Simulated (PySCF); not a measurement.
Gas-phase reaction: 3 SiCl + 3 Cl + O₃ ⇌ 3 SiOCl₂

Energies from PySCF, thermal terms from the rigid-rotor harmonic-oscillator model, ideal gas at 1 bar. † marks an energy on the PBE0/def2-TZVP geometry and frequencies; other levels use their own. MP2 and CCSD(T) freeze the core. 6-31G* has spherical d functions here. Open shells (unrestricted): SiCl (multiplicity 2, electronic degeneracy 4), Cl (multiplicity 2, electronic degeneracy 6); the rest are closed-shell singlets. Spin-orbit splitting is ignored; it lowers the true energy and changes the entropy of SiCl, Cl. B3LYP is the form with VWN-RPA correlation. SiOCl₂: computed as isolated molecules; such fragments, hydroxides, amides, oligomers or adducts are transient or little studied in the gas. MP2 isn't extrapolated to the basis-set limit; its ΔH°(298 K) is -2204.5 kJ in def2-SVP and -2417.6 kJ in def2-TZVPP. CCSD(T) isn't extrapolated to the basis-set limit; its ΔH°(298 K) is -2076.9 kJ in def2-SVP and -2275.9 kJ in def2-TZVPP. The harmonic model lacks anharmonicity and excited electronic states, which grow with temperature; levels with a mode under 35 cm⁻¹ are left out. Strong static correlation: O₃. Warning, large T1 diagnostic: O₃ (CCSD(T)/def2-TZVPP†).

```tsv
level	ΔE electronic, kJ	ΔH°(298 K), kJ	ΔS°(298 K), J/K	ΔG°(800 K), kJ
B3LYP/6-31G*	-2102	-2087	-552	-1645
B3LYP/def2-TZVP†	-2238	-2223	-554	-1781
CCSD(T)/def2-TZVPP†	-2291	-2276	-554	-1834
HF/6-31G*	-1919	-1903	-561	-1454
HF/def2-TZVP†	-2068	-2053	-554	-1610
MP2/def2-SVP†	-2220	-2205	-554	-1762
PBE0/def2-SVP†	-2176	-2161	-554	-1719
r2SCAN/def2-TZVP†	-2356	-2341	-554	-1898
LDA/def2-TZVP†	-2492	-2477	-554	-2034
ωB97M-V/def2-TZVP†	-2368	-2353	-554	-1910
```
ΔH° is lowest at LDA/def2-TZVP† and highest at HF/6-31G*. No reference value is set beside these.
